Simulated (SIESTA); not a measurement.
## Several settings converged on ZrO2 (I4mm, 3 atoms in the cell)

```
ZrO2
1.0
    0.00000     2.55773     2.55773
    2.55773     0.00000     2.55773
    2.55773     2.55773     0.00000
Zr O
1 2
Direct
  0.00977   0.00977   0.99023
  0.25000   0.25000   0.25000
  0.75000   0.75000   0.75000
```

Base method: GGA PBE, numerical atomic orbitals DZP, PseudoDojo PBE standard norm-conserving potentials (rewritten from UPF to PSML) (SIESTA).

Base settings: XC.functional = GGA; XC.authors = PBE; potentials = PseudoDojo PBE standard; PAO.BasisSize = DZP; PAO.EnergyShift = 0.005 Ry; MeshCutoff = 400 Ry; kgrid.MonkhorstPack = 3 3 3; OccupationFunction = FD; ElectronicTemperature = 0.01 eV; MaxSCFIterations = 150.

Core times come from one kind of shared machine, to one figure; runs under 30 s give none.

**The cutoff of the real-space grid**

The second cell is the first with its lattice scaled by 0.98.

The mesh stays at the base's, so the ladder's end is converged at best in this setting alone.

Only quantities that move along the ladder and can be compared are tabulated; the gap is left out on so coarse a mesh.

| MeshCutoff | free energy less the last step's (meV/atom) | energy of the compressed cell less the first (meV/atom) | pressure (GPa) | largest difference of a force vector from the last step's (eV/Å) |
|---|---|---|---|---|
| 160 Ry (183 Ry used) | 0.60 | 54.59 | 4.72 | 0.011 |
| 240 Ry (285 Ry used) | 1.76 | 54.73 | 5.15 | 0.014 |
| 320 Ry (324 Ry used) | 2.23 | 53.91 | 4.93 | 0.012 |
| 400 Ry (411 Ry used) | 1.13 | 54.91 | 4.84 | 0.004 |
| 480 Ry (507 Ry used) | 0.62 | 54.76 | 4.94 | 0.008 |
| 700 Ry (730 Ry used) | 0.34 | 54.46 | 4.68 | 0.002 |
| 960 Ry (1141 Ry used) | 0.00 | 54.80 | 4.84 | 0.000 |

Coarsest MeshCutoff that holds the pressure within 0.2 GPa: not settled: the last two steps still differ by 0.16 GPa, over half the tolerance, so the ladder does not show it.

Coarsest MeshCutoff that holds the forces within 0.01 eV/Å of the last step, with all finer ones: 400 Ry (411 Ry used); the step before is off by 0.012 eV/Å.

Coarsest MeshCutoff that holds the energy of the compressed cell less the first within 0.5 meV/atom: not settled: the last two steps still differ by 0.33 meV/atom, over half the tolerance, so the ladder does not show it.

The energy difference between the two cells stays within 1 meV/atom of the last step's from 160 Ry on, the total only from 480 Ry on: much of the error is common to both cells and cancels.

**The cutoff for other potential files**

Level: DFT, GGA PBE, numerical atomic orbitals DZP, PseudoDojo PBE stringent norm-conserving potentials (rewritten from UPF to PSML).

In this ladder: pseudopotentials = PseudoDojo PBE stringent.

The second cell is the first with its lattice scaled by 0.98.

The mesh stays at the base's, so the ladder's end is converged at best in this setting alone.

Only quantities that move along the ladder and can be compared are tabulated; the gap is left out on so coarse a mesh.

| MeshCutoff | free energy less the last step's (meV/atom) | energy of the compressed cell less the first (meV/atom) | pressure (GPa) |
|---|---|---|---|
| 180 Ry (183 Ry used) | -0.92 | 55.86 | 5.00 |
| 280 Ry (285 Ry used) | 1.22 | 55.93 | 5.40 |
| 400 Ry (411 Ry used) | 0.86 | 56.08 | 5.08 |
| 480 Ry (507 Ry used) | 0.40 | 55.91 | 5.18 |
| 600 Ry (730 Ry used) | 0.16 | 55.61 | 4.92 |
| 800 Ry (924 Ry used) | 0.00 | 55.68 | 4.91 |

Coarsest MeshCutoff that holds the free energy within 1 meV/atom of the last step, with all finer ones: 400 Ry (411 Ry used); the step before is off by 1.2 meV/atom.

Coarsest MeshCutoff that holds the pressure within 0.1 GPa of the last step, with all finer ones: 600 Ry (730 Ry used); the step before is off by 0.27 GPa.

Coarsest MeshCutoff that holds the energy of the compressed cell less the first within 0.2 meV/atom of the last step, with all finer ones: 600 Ry (730 Ry used); the step before is off by 0.24 meV/atom.

The energy difference between the two cells stays within 1 meV/atom of the last step's from 180 Ry on, the total only from 400 Ry on: much of the error is common to both cells and cancels.

**The relaxed cell against the cutoff**

On ZrO2 (Fm-3m, 3 atoms in the cell): atoms on their sites.

In this ladder: MD.TypeOfRun = CG; MD.Steps = 40; MD.MaxForceTol = 0.02 eV/Ang; MD.VariableCell = true; MD.MaxStressTol = 0.05 GPa.

The mesh stays at the base's, so the ladder's end is converged at best in this setting alone.

Only quantities that move along the ladder and can be compared are tabulated; the gap is left out on so coarse a mesh.

```tsv
MeshCutoff	relaxed volume (Å³/atom)	relaxation steps	core time / last (rough)
280 Ry (282 Ry used)	11.361	3	–
400 Ry (406 Ry used)	11.339	13	0.6
480 Ry (501 Ry used)	11.351	12	0.7
600 Ry (721 Ry used)	11.359	17	1
800 Ry (912 Ry used)	11.366	7	1
```

State of the relaxed volume at the end of the ladder: still drifting one way, by 0.015 Å³/atom over the last two steps, so the last step is no safe reference.

On the base run: the starting cell has typed, rounded lattice constants, without a prior relaxation at this level. Its lattice was rescaled by up to half a per cent. One atom was moved a little off its site on purpose. Values carry the incompleteness of an atom-centred basis.

Left out of this page: 11 runs of the series outside the window shown, repeating another row's setting, or not comparable.
